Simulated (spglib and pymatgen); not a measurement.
**LaFeGe₃: a form to analyse**

```cif
data_Fe2Ge6La2
_chemical_formula_sum 'La2 Fe2 Ge6'
_space_group_name_H-M_alt 'I4mm'
_space_group_IT_number 107
_space_group_name_Hall 'I 4 -2'
_cell_length_a 4.40482
_cell_length_b 4.40482
_cell_length_c 9.88830
_cell_angle_alpha 90.000
_cell_angle_beta 90.000
_cell_angle_gamma 90.000
loop_
_atom_site_label
_atom_site_type_symbol
_atom_site_symmetry_multiplicity
_atom_site_Wyckoff_symbol
_atom_site_fract_x
_atom_site_fract_y
_atom_site_fract_z
_atom_site_occupancy
La1 La 2 a 0.00000 0.00000 0.56373 1
Fe1 Fe 2 a 0.00000 0.00000 0.23338 1
Ge1 Ge 4 b 0.00000 0.50000 0.32346 1
Ge2 Ge 2 a 0.00000 0.00000 0.99974 1
```

Question: Compute the powder pattern for neutron radiation (λ = 1.5401 Å).

Answer: Simulated powder pattern, neutron, λ = 1.5401 Å (kinematic, ideal powder, no thermal factors, coherent scattering alone; the 30 strongest lines at most, above 1 %, up to 2θ = 90°):

| 2θ (°) | d (Å) | I/Imax (%) | hkl |
|---|---|---|---|
| 17.92 | 4.944 | 7.1 | (002) |
| 22.07 | 4.024 | 14 | (101) |
| 28.63 | 3.115 | 9.6 | (110) |
| 33.93 | 2.639 | 44 | (103) |
| 33.98 | 2.635 | 100 | (112) |
| 36.30 | 2.472 | 19 | (004) |
| 40.93 | 2.202 | 98 | (200) |
| 45.01 | 2.012 | 5.0 | (202) |
| 46.87 | 1.936 | 50 | (114) |
| 46.98 | 1.932 | 7.0 | (211) |
| 50.53 | 1.804 | 20 | (105) |
| 54.18 | 1.691 | 39 | (213) |
| 55.84 | 1.644 | 36 | (204) |
| 59.27 | 1.557 | 53 | (220) |
| 63.83 | 1.457 | 38 | (116) |
| 66.97 | 1.396 | 27 | (215) |
| 67.12 | 1.393 | 4.5 | (310) |
| 69.85 | 1.345 | 8.9 | (107) |
| 70.08 | 1.341 | 13 | (303) |
| 70.11 | 1.341 | 60 | (312) |
| 71.41 | 1.320 | 5.4 | (206) |
| 71.52 | 1.318 | 25 | (224) |
| 77.07 | 1.236 | 3.3 | (008) |
| 78.77 | 1.214 | 46 | (314) |
| 81.57 | 1.179 | 10 | (305) |
| 84.17 | 1.149 | 16 | (118) |
| 84.26 | 1.148 | 14 | (217) |
| 84.48 | 1.146 | 21 | (323) |
| 85.74 | 1.132 | 4.4 | (226) |
| 88.74 | 1.101 | 32 | (400) |

Coordinates from mp-19743 of the Materials Project (computed, not measured). Analysis: spglib and pymatgen, 0.01 Å.
